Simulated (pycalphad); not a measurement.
Effect of Li content in Al-Cu-Li

Computed with pycalphad from the COST 507 light-alloy database (1999), at 1 atm. The data set is of 1999 and partly superseded. Amounts are mole fractions of atoms.

| alloy | liquidus (K) | first solid | solidus (K) | phases at 575 K |
|---|---|---|---|---|
| Al-1.68Cu-0.26Li (at.%) | 923 | fcc | 845 | fcc 0.96, ALCU_THETA 0.04 |
| Al-1.68Cu-0.38Li (at.%) | 923 | fcc | 844 | fcc 0.95, ALCU_THETA 0.03, ALCULI_TB 0.01 |
| Al-1.68Cu-0.51Li (at.%) | 924 | fcc | 844 | fcc 0.95, ALCULI_TB 0.03, ALCU_THETA 0.02 |
| Al-1.68Cu-0.77Li (at.%) | 924 | fcc | 842 | fcc 0.95, ALCULI_TB 0.05 |
| Al-1.68Cu-1.02Li (at.%) | 924 | fcc | 840 | fcc 0.95, ALCULI_TB 0.05 |
| Al-1.68Cu-2.04Li (at.%) | 924 | fcc | 833 | fcc 0.95, ALCULI_T1 0.03, ALCULI_TB 0.03 |

Database names, with the compositions (at.%) that they take in these runs: ALCU_THETA: Al 67 Cu 32; ALCULI_TB: Al 60 Cu 32 Li 8; ALCULI_T1: Al 50 Cu 25 Li 25.
